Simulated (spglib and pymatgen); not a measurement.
Simulated powder pattern, Co Kα, λ = 1.79026 Å (kinematic, ideal powder, no thermal factors, no anomalous dispersion; the 14 strongest lines at most, above 1 %, up to 2θ = 90°):

| 2θ (°) | I/Imax (%) |
|---|---|
| 12.18 | 15 |
| 14.61 | 100 |
| 15.11 | 19 |
| 15.35 | 35 |
| 20.85 | 12 |
| 22.37 | 17 |
| 26.75 | 18 |
| 27.20 | 22 |
| 27.36 | 15 |
| 27.52 | 37 |
| 31.45 | 23 |
| 31.81 | 28 |
| 36.23 | 9.3 |
| 40.80 | 23 |

Task: Pick the candidate that matches the pattern.
A) YWN3, C2/c (No. 15), a = 10.9997 Å, b = 9.4805 Å, c = 6.2391 Å, α = γ = 90.00°, β = 111.10°
B) WNCl3, P-1 (No. 2), a = 8.1244 Å, b = 8.2635 Å, c = 9.1933 Å, α = 97.93°, β = 107.37°, γ = 110.77°
C) Co(WCl5)2, C2/c (No. 15), a = 6.1491 Å, b = 16.6091 Å, c = 12.3029 Å, α = γ = 90.00°, β = 99.68°
D) Cs3W2Cl9, P6₃/mmc (No. 194), a = b = 7.5549 Å, c = 18.2101 Å, α = β = 90.00°, γ = 120.00°

Result: B, WNCl3, P-1 (No. 2), a = 8.1244 Å, b = 8.2635 Å, c = 9.1933 Å, α = 97.93°, β = 107.37°, γ = 110.77°

Other candidates: Cs3W2Cl9, DFT-relaxed, Materials Project mp-568614; Co(WCl5)2, DFT-relaxed, Materials Project mp-1193835; YWN3, DFT-relaxed, Materials Project mp-989615.

Coordinates from mp-1188654 of the Materials Project (computed, not measured). (spglib and pymatgen; tolerance 0.01 Å.)
